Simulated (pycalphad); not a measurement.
An equivalent pycalphad script:

```python
from pycalphad import Database, equilibrium, calculate, variables as v
import numpy as np
db = Database('COST507.tdb')
comps = ['CU', 'FE', 'VA']
phases = ['BCC_A2', 'FCC_A1', 'LIQUID']
eq = equilibrium(db, comps, phases, {v.X('FE'): 0.0109, v.T: np.arange(2050, 499, -50), v.P: 101325, v.N: 1}, output=['HM', 'SM'])
```

Source of the numbers: pycalphad with the COST 507 light-alloy database (1999); pressure 1 atm. These are 1990s assessments: newer ones move some temperatures and phases. Amounts are mole fractions of atoms. Kinetics are ignored, which matters at the lower temperatures.

Results at three of the temperatures:

```
T = 1700.00 K, P = 101325 Pa, N = 1 mol of atoms
G = -101670 J/mol, H = 53954 J/mol, S = 91.54 J/(mol K)  (SER reference)
chemical potentials (J/mol): Cu -101405, Fe -125712
phase             fraction      x(Cu)      x(Fe)
LIQUID              1.0000     0.9891     0.0109
```

```
T = 1050.00 K, P = 101325 Pa, N = 1 mol of atoms
G = -49642 J/mol, H = 20838 J/mol, S = 67.12 J/(mol K)  (SER reference)
chemical potentials (J/mol): Cu -49685, Fe -45775
phase             fraction      x(Cu)      x(Fe)
FCC_A1              0.9972     0.9918     0.0082
BCC_A2              0.0028     0.0102     0.9898
```

```
T = 550.00 K, P = 101325 Pa, N = 1 mol of atoms
G = -20337 J/mol, H = 6449 J/mol, S = 48.70 J/(mol K)  (SER reference)
chemical potentials (J/mol): Cu -20371, Fe -17259
phase             fraction      x(Cu)      x(Fe)
FCC_A1              0.9891     1.0000   9.89e-06
BCC_A2              0.0109   3.08e-05     1.0000
```

Changes of the phase set, refined by bisection:

```csv
T (K),phases above,phases below
1362.6,liquid,fcc + liquid
1361.3,fcc + liquid,fcc
1093.5,fcc,bcc + fcc
```

FCC_A1 is fcc; BCC_A2 is bcc.
